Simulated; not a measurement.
A self-consistent single point of GaSb (R3m, 2 atoms in the cell) with the unnamed code.

Computed with PBEsol, default PAW files made with PBE (plane waves; the unnamed code).

```yaml
crystal:
  lattice:
    - [0.00000, 3.06525, 3.06525]
    - [3.06525, 0.00000, 3.06525]
    - [3.06525, 3.06525, 0.00000]
  atoms:
    - { symbol: Ga, position: [0.00471, 0.00471, 0.00471] }
    - { symbol: Sb, position: [0.25000, 0.25000, 0.25000] }
```

Reference input (self-consistent single point, DFT, PBEsol, plane waves, default PAW files made with PBE): basis.ecutwfc = 30.9 Ry; kpoints.mp_grid.grid = 7 7 7; hamiltonian.xc = pbesol; hamiltonian.pseudopotentials = {kind: paw} (the program's default PAW files); scf.occupations.method = fermi_dirac; scf.occupations.width = 0.0015 Ry. This run's input differs from it in these lines:

Input for the unnamed code:
```diff
@@ -13,3 +13,3 @@
   mp_grid:
-    grid: [7, 7, 7]
+    grid: [10, 10, 10]
 hamiltonian:
@@ -21,3 +21,3 @@
     method: fermi_dirac
-    width: 0.0015 Ry
+    width: 0.0037 Ry
 output:
```

Output, abridged:

```
SCF iter   1: F=—  HF=-10151.525081 eV  |F-HF|=—  |Δ(HF+E_count)|=         —  Δρ=2.57e-3  dr2=5.11e-3  ethr=1.77e-3  ⟨swp⟩=6.0  Hψ=10533  notcnv=0
all-band conjugate gradients solve this SCF's bands
preconditioner: auto → none
SCF iter   2: F=—  HF=-10151.522046 eV  |F-HF|=—  |Δ(HF+E_count)|=   3.04e-3  Δρ=1.15e-3  dr2=5.93e-4  ethr=1.83e-5  ⟨swp⟩=2.0  Hψ=4064  notcnv=0
SCF iter   3: F=—  HF=-10151.522206 eV  |F-HF|=—  |Δ(HF+E_count)|=   1.60e-4  Δρ=2.96e-4  dr2=4.49e-5  ethr=2.12e-6  ⟨swp⟩=2.3  Hψ=3570  notcnv=0
SCF iter   4: F=—  HF=-10151.522209 eV  |F-HF|=—  |Δ(HF+E_count)|=   3.92e-6  Δρ=1.77e-4  dr2=1.20e-5  ethr=1.60e-7  ⟨swp⟩=2.0  Hψ=3133  notcnv=0
SCF iter   5: F=—  HF=-10151.522208 eV  |F-HF|=—  |Δ(HF+E_count)|=   1.54e-6  Δρ=4.23e-5  dr2=7.44e-7  ethr=4.30e-8  ⟨swp⟩=2.0  Hψ=3133  notcnv=0
SCF iter   6: F=-10151.522208 eV  HF=-10151.522208 eV  |F-HF|=2.16e-8  |Δ(HF+E_count)|=   4.53e-7  Δρ=6.00e-6  dr2=1.83e-8  ethr=3.57e-10  ⟨swp⟩=6.5  Hψ=10148  notcnv=0
SCF 1 converged in 6 iterations: F = -10151.522208 eV  dr2 = 1.83e-8
Free energy (F): -10151.522208 eV
Internal energy: -10151.521853 eV  (E = F + TS)
E sigma→0 (E₀):  -10151.522031 eV
Entropy (-TS):   -0.000355 eV (-0.178 meV/atom)
Fermi energy:    7.593093 eV
--- Forces (eV/Å), atoms counted from 1 ---
  atom   1  Ga    -0.23907549    -0.23907549    -0.23907549
  atom   2  Sb     0.23907478     0.23907478     0.23907478
--- Stress (GPa, compression-positive) ---
       -0.416628       0.587031       0.587031
        0.587031      -0.416628       0.587031
        0.587031       0.587031      -0.416628
  P = ⅓ Tr σ = -0.4166 GPa (-4.166 kbar)
  The stress holds the Pulay correction. Without it, at fixed plane waves, as pw.x and ABINIT print it: P = -0.4493 GPa
```

The run converged in 6 iterations. Against the reference run the free energy falls by 6.6 meV/atom, the pressure moves little (-0.37 to -0.42 GPa) and the largest force moves little (0.410 to 0.414 eV/Å).

The starting cell has typed, rounded lattice constants, without a prior relaxation at this level. Its lattice was rescaled by up to half a per cent. One atom was moved a little off its site on purpose. The unnamed code's pressure includes its estimate of the finite-basis (Pulay) stress. The run gives no clean gap (levels at the Fermi energy touch, overlap or are partly filled at this smearing), which alone does not show that the compound is a metal.
